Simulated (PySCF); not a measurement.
Gas-phase reaction: SnH3Cl + H2 → SnH4 + HCl

Energies from PySCF (xtb for GFN2), thermal terms from the rigid-rotor harmonic-oscillator model, ideal gas at 1 bar. † marks an energy on the PBE0/def2-TZVP geometry and frequencies; other levels use their own. All species are closed-shell singlets. Sn: scalar-relativistic def2 core potential, no spin-orbit coupling. SnH3Cl: computed as isolated molecules; such fragments, hydroxides, amides, oligomers or adducts are transient or little studied in the gas.

PBE0/def2-SVP† gives ΔH°(298 K) = 63 kJ.

Task: What do GFN2-xTB, M06-2X/def2-TZVP†, PBE/def2-SVP give?

Result: GFN2-xTB: 51 kJ; M06-2X/def2-TZVP†: 95 kJ; PBE/def2-SVP: 67 kJ. For scale, ΔH°(298 K) is 63 kJ at this level, 73 kJ at ωB97M-V/def2-TZVP†, and runs from 51 to 95 kJ over the 18 levels computed.
